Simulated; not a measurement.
Worked example: self-consistent single point of Zr (Im-3m, 1 atom in the cell) in the unnamed code.

Computed with LDA (PW92), default PAW files made with PBE (plane waves; the unnamed code).

The change in words: lattice scaled by 0.98; kpoints.mp_grid.grid: 13 13 13 → 10 10 10. Reference geometry:
```yaml
crystal:
  lattice:
    - [-1.79980, 1.79980, 1.79980]
    - [1.79980, -1.79980, 1.79980]
    - [1.79980, 1.79980, -1.79980]
  atoms:
    - { symbol: Zr, position: [0.00000, 0.00000, 0.00000] }
```

Reference input (self-consistent single point, DFT, LDA (PW92), plane waves, default PAW files made with PBE): basis.ecutwfc = 30.9 Ry; kpoints.mp_grid.grid = 13 13 13; hamiltonian.xc = lda; hamiltonian.pseudopotentials = {kind: paw} (the program's default PAW files); scf.occupations.method = fermi_dirac; scf.occupations.width = 0.0073 Ry. This run's input differs from it in these lines:

Input for the unnamed code:
```diff
@@ -2,5 +2,5 @@
   lattice:
-    - [-1.79979900, 1.79979900, 1.79979900]
-    - [1.79979900, -1.79979900, 1.79979900]
-    - [1.79979900, 1.79979900, -1.79979900]
+    - [-1.76380300, 1.76380300, 1.76380300]
+    - [1.76380300, -1.76380300, 1.76380300]
+    - [1.76380300, 1.76380300, -1.76380300]
   atoms:
@@ -11,3 +11,3 @@
   mp_grid:
-    grid: [13, 13, 13]
+    grid: [10, 10, 10]
 hamiltonian:
```

Output (repeated stretches shortened):

```
SCF iter   1: F=—  HF=-4077.442009 eV  |F-HF|=—  |Δ(HF+E_count)|=         —  Δρ=5.52e-3  dr2=3.83e-3  ethr=1.77e-3  ⟨swp⟩=5.0  Hψ=2639  notcnv=0
all-band conjugate gradients solve this SCF's bands
preconditioner: auto → none
SCF iter   2: F=—  HF=-4077.441265 eV  |F-HF|=—  |Δ(HF+E_count)|=   7.44e-4  Δρ=2.57e-3  dr2=5.57e-4  ethr=3.19e-5  ⟨swp⟩=1.0  Hψ=846  notcnv=0
SCF iter   3: F=—  HF=-4077.441351 eV  |F-HF|=—  |Δ(HF+E_count)|=   8.57e-5  Δρ=4.99e-4  dr2=2.23e-5  ethr=4.64e-6  ⟨swp⟩=1.0  Hψ=470  notcnv=0
SCF iter   4: F=—  HF=-4077.441354 eV  |F-HF|=—  |Δ(HF+E_count)|=   3.43e-6  Δρ=2.02e-5  dr2=3.54e-8  ethr=1.86e-7  ⟨swp⟩=1.3  Hψ=517  notcnv=0
iter 5 did not close the SCF: its close was put off for the readings that it lacked (scf_convergence_deferred on its scf_iter line)
SCF iter   5: F=-4077.441354 eV  HF=-4077.441354 eV  |F-HF|=2.88e-10  |Δ(HF+E_count)|=   2.26e-8  Δρ=3.61e-6  dr2=1.05e-9  ethr=2.95e-10  ⟨swp⟩=2.3  Hψ=758  notcnv=0
SCF iter   6: F=-4077.441354 eV  HF=-4077.441354 eV  |F-HF|=3.59e-11  |Δ(HF+E_count)|=  1.96e-10  Δρ=1.12e-6  dr2=9.75e-11  ethr=8.72e-12  ⟨swp⟩=1.1  Hψ=1132  notcnv=0
SCF 1 converged in 6 iterations: F = -4077.441354 eV  dr2 = 9.75e-11
Free energy (F): -4077.441354 eV
Internal energy: -4077.390090 eV  (E = F + TS)
E sigma→0 (E₀):  -4077.415722 eV
Entropy (-TS):   -0.051264 eV (-51.264 meV/atom)
Fermi energy:    14.418311 eV
--- Forces (eV/Å), atoms counted from 1 ---
  atom   1  Zr    -0.00000000     0.00000000     0.00000000
--- Stress (GPa, compression-positive) ---
       -3.734034       0.000000       0.000000
       -0.000000      -3.734034       0.000000
       -0.000000      -0.000000      -3.734034
  P = ⅓ Tr σ = -3.7340 GPa (-37.340 kbar)
  The stress holds the Pulay correction. Without it, at fixed plane waves, as pw.x and ABINIT print it: P = -3.7475 GPa
```

The run converged in 6 iterations. Against the reference run the free energy drops by 55.4 meV/atom and the pressure goes from -8.15 to -3.73 GPa.

The starting cell comes from a database of computed structures (which also holds hypothetical and non-ambient phases and stackings), without a prior relaxation at this level. Its lattice was rescaled by up to half a per cent. For this run, on top of that: lattice scaled by 0.98. With a pressure of about -4 GPa the cell is away from its equilibrium volume at this level. The unnamed code's pressure includes its estimate of the finite-basis (Pulay) stress.
